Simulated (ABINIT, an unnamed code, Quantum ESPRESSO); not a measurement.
One structure in several programs: PbBrF (P1, 6 atoms in the cell)

Self-consistent single point, at a second geometry (lattice scaled by 0.98). First geometry:

```xyz
6
Lattice="4.1851 0.0000 0.0000 0.0000 4.1851 0.0000 0.0000 0.0000 7.6623" Properties=species:S:1:pos:R:3 pbc="T T T"
Pb    -0.1003     2.1895     6.1947
Pb     2.1071     0.0491     1.3730
Br     2.1116    -0.0559     4.9664
Br     0.0342     2.1473     2.7307
F      2.0245     1.9734    -0.0078
F      0.1005    -0.0258     0.0676
```

Shared settings, as the unnamed code writes them: kpoints.mp_grid.grid = 4 4 2; scf.occupations.method = fixed. Potentials and cutoffs stand in the table.

```json
[
 {"code": "ABINIT", "model": "LDA (PW92), PAW (JTH v2.0 LDA PAW)", "ΔF from the first geometry (meV/atom)": "-10.9", "pressure (GPa)": "0.32", "largest force (eV/Å)": "0.922", "gap on the mesh (eV)": "2.264", "cutoff": "653 eV"},
 {"code": "Quantum ESPRESSO", "model": "LDA (PZ), GBRV 1.5 ultrasoft (LDA) pseudopotentials", "ΔF from the first geometry (meV/atom)": "-12.1", "pressure (GPa)": "0.23", "largest force (eV/Å)": "0.890", "gap on the mesh (eV)": "2.265", "cutoff": "40 Ry"},
 {"code": "unnamed code", "model": "LDA (PW92), PAW files made with PBE", "ΔF from the first geometry (meV/atom)": "-11.1", "pressure (GPa)": "0.36", "largest force (eV/Å)": "0.914", "gap on the mesh (eV)": "2.274", "cutoff": "30.9 Ry"}
]
```

Size of the force on each atom (eV/Å): Sizes of forces hide their directions.

| code | Pb1 | Pb2 | Br3 | Br4 | F5 | F6 |
|---|---|---|---|---|---|---|
| ABINIT | 0.464 | 0.922 | 0.237 | 0.238 | 0.610 | 0.607 |
| Quantum ESPRESSO | 0.448 | 0.890 | 0.236 | 0.241 | 0.604 | 0.601 |
| unnamed code | 0.461 | 0.914 | 0.235 | 0.240 | 0.610 | 0.608 |

Gaps are read on the mesh.

On the unnamed code's run: spin-orbit coupling is off.

The spread over the programs that give each value: ΔF from the first geometry within 1.2 meV/atom; pressure within 0.13 GPa; largest force within 0.032 eV/Å; gap on the mesh within 0.010 eV.

The unnamed code's pressure is given at a fixed set of plane waves, as the other plane-wave codes print theirs; with its correction for the finite basis it is 0.54 GPa. The same LDA comes in different parametrisations, which differ slightly.

The starting cell comes from a database of computed structures (which also holds hypothetical and non-ambient phases and stackings), without a prior relaxation at this level. Its atoms were displaced at random from the sites of space group no. 129. For this run, on top of that: lattice scaled by 0.98.

Keys are those of the unnamed code.
